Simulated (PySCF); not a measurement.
Gas-phase reaction: 2 HI + O2 ⇌ 2 HOI

Method: PySCF energies plus ideal-gas RRHO corrections (1 bar). † marks an energy on the PBE0/def2-TZVP geometry and frequencies; other levels use their own. MP2 freezes the core. Open shells (unrestricted): O2 (multiplicity 3); the rest are closed-shell singlets. I: scalar-relativistic def2 core potential, no spin-orbit coupling. MP2 isn't extrapolated to the basis-set limit; its ΔH°(298 K) is -68.0 kJ in def2-SVP and -155.9 kJ in def2-TZVPP. The harmonic model lacks anharmonicity and excited electronic states, which grow with temperature; levels with a mode under 35 cm⁻¹ are left out.

```tsv
level	ΔE electronic, kJ	ΔH°(298 K), kJ	ΔS°(298 K), J/K	ΔG°(2500 K), kJ
MP2/def2-SVP†	-91	-68	-109	213
PBE0/def2-SVP†	-86	-63	-109	219
PBE0/def2-TZVP	-144	-121	-109	160
r2SCAN/def2-TZVP†	-140	-117	-109	164
ωB97X-V/def2-TZVP†	-148	-125	-109	156
```
ΔH° is lowest at ωB97X-V/def2-TZVP† and highest at PBE0/def2-SVP†. No reference value is set beside these.
